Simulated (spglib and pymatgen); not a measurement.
Simulated powder pattern, Fe Kα, λ = 1.93735 Å (kinematic, ideal powder, no thermal factors, no anomalous dispersion; the 14 strongest lines at most, above 1 %, up to 2θ = 90°):

| 2θ (°) | I/Imax (%) |
|---|---|
| 33.04 | 96 |
| 36.04 | 100 |
| 38.28 | 13 |
| 45.67 | 91 |
| 49.70 | 9.3 |
| 51.30 | 28 |
| 53.45 | 18 |
| 53.59 | 9.5 |
| 57.66 | 15 |
| 67.96 | 47 |
| 69.32 | 12 |
| 71.59 | 51 |
| 76.45 | 16 |
| 81.48 | 18 |

Problem. Which structure gives this pattern?
(A) V2O3F, Cmcm (No. 63), a = 6.2621 Å, b = 6.8129 Å, c = 5.9369 Å, α = β = γ = 90.00°
(B) V2OF5, P1 (No. 1), a = 5.0678 Å, b = 5.1016 Å, c = 5.2847 Å, α = 91.02°, β = 118.15°, γ = 119.01°
(C) V2O3F, Imma (No. 74), a = 5.9486 Å, b = 6.2794 Å, c = 6.6981 Å, α = β = γ = 90.00°
(D) VOF, P2₁/c (No. 14), a = 5.0548 Å, b = 4.8722 Å, c = 5.0417 Å, α = γ = 90.00°, β = 101.95°

Solution. A, V2O3F, Cmcm (No. 63), a = 6.2621 Å, b = 6.8129 Å, c = 5.9369 Å, α = β = γ = 90.00°

Other candidates: V2OF5, DFT-relaxed, Materials Project mp-764744; VOF, DFT-relaxed, Materials Project mp-754072; V2O3F, DFT-relaxed, Materials Project mp-755197.

Coordinates from mp-755587 of the Materials Project (computed, not measured). Analysis: spglib and pymatgen, 0.01 Å.
